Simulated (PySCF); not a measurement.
Gas-phase reaction: 3 Ga(CH3)3 ⇌ 3 GaH + 6 CH3 + C3H6 (cyclic)

Energies from PySCF, thermal terms from the rigid-rotor harmonic-oscillator model, ideal gas at 1 bar. † marks an energy on the PBE0/def2-TZVP geometry and frequencies; other levels use their own. MP2 and CCSD(T) freeze the core. 6-31G* has spherical d functions here. Open shells (unrestricted): CH3 (multiplicity 2); the rest are closed-shell singlets. B3LYP is the form with VWN-RPA correlation. Ga: all electrons, no relativistic terms. Methyl groups turn as free rotors in Ga(CH3)3. GaH: computed as isolated molecules; such fragments, hydroxides, amides, oligomers or adducts are transient or little studied in the gas. MP2 isn't extrapolated to the basis-set limit; its ΔH°(298 K) is 1657.9 kJ in def2-SVP and 1762.1 kJ in def2-TZVPP. CCSD(T) isn't extrapolated to the basis-set limit. The harmonic model lacks anharmonicity and excited electronic states, which grow with temperature; levels with a mode under 35 cm⁻¹ are left out.

ΔH° and ΔS° at 298 K: B3LYP/6-31G* 1465 kJ, 941 J/K; BLYP/def2-TZVP† 1410 kJ, 935 J/K; CCSD(T)/def2-SVP† 1534 kJ, 935 J/K; HF/def2-TZVP† 1078 kJ, 935 J/K; MP2/def2-TZVPP† 1762 kJ, 935 J/K; PBE0/def2-SVP† 1614 kJ, 935 J/K.

**Question.** With the heat capacities included, give log10 K (1 bar) at 600, 1000, 1200, 1600, 2500 K from B3LYP/6-31G*, BLYP/def2-TZVP†, CCSD(T)/def2-SVP†, HF/def2-TZVP†, MP2/def2-TZVPP†, PBE0/def2-SVP†.

**Answer.** 
```csv
T (K),B3LYP/6-31G*,BLYP/def2-TZVP†,CCSD(T)/def2-SVP†,HF/def2-TZVP†,MP2/def2-TZVPP†,PBE0/def2-SVP†
600,-78.0,-73.6,-84.4,-44.7,-104.3,-91.4
1000,-26.9,-24.5,-31.0,-7.2,-42.9,-35.1
1200,-14.2,-12.3,-17.7,2.1,-27.6,-21.2
1600,1.6,2.8,-1.3,13.6,-8.7,-3.9
2500,18.2,18.7,16.1,25.6,11.3,14.4
```
